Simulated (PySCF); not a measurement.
Gas-phase reaction: 3 SiH3 + 4 C3H6 (propylene) → 3 (CH3)3SiH + C3H3 (propargyl)

Method: PySCF energies (xtb for GFN2) plus ideal-gas RRHO corrections (1 bar). † marks an energy on the PBE0/def2-TZVP geometry and frequencies; other levels use their own. CCSD(T) freezes the core. 6-31G* has spherical d functions here. Open shells (unrestricted): SiH3 (multiplicity 2), C3H3 (propargyl) (multiplicity 2); the rest are closed-shell singlets. GFN2 has no spin-polarisation term. B3LYP is the form with VWN-RPA correlation. CCSD(T) isn't extrapolated to the basis-set limit. The harmonic model lacks anharmonicity and excited electronic states, which grow with temperature; levels with a mode under 35 cm⁻¹ are left out. Internal rotation in C3H6 (propylene), (CH3)3SiH is treated as a harmonic vibration of one conformer, which makes the entropy rough. Warning, large T1 diagnostic: C3H3 (propargyl) (CCSD(T)/def2-SVP†). Warning, spin contamination: C3H3 (propargyl) (CCSD(T)/def2-SVP†, HF/def2-TZVP†).

ΔH° and ΔS° at 298 K: B3LYP/6-31G* -669 kJ, -458 J/K; BLYP/def2-TZVP† -652 kJ, -461 J/K; CCSD(T)/def2-SVP† -641 kJ, -461 J/K; GFN2-xTB -367 kJ, -441 J/K; HF/def2-TZVP† -610 kJ, -461 J/K.

Task: With the heat capacities included, give log10 K (1 bar) at 500, 1200, 1400, 1600, 2000 K from B3LYP/6-31G*, BLYP/def2-TZVP†, CCSD(T)/def2-SVP†, GFN2-xTB, HF/def2-TZVP†.

Result: 
```
T (K)  B3LYP/6-31G*  BLYP/def2-TZVP†  CCSD(T)/def2-SVP†  GFN2-xTB  HF/def2-TZVP†
-----  ------------  ---------------  -----------------  --------  -------------
500            46.3             44.4               43.2      15.5           39.9
1200            6.8              6.0                5.5      -5.8            4.2
1400            3.0              2.3                1.9      -7.8            0.7
1600            0.1             -0.5               -0.9      -9.3           -1.9
2000           -3.8             -4.3               -4.6     -11.3           -5.4
```
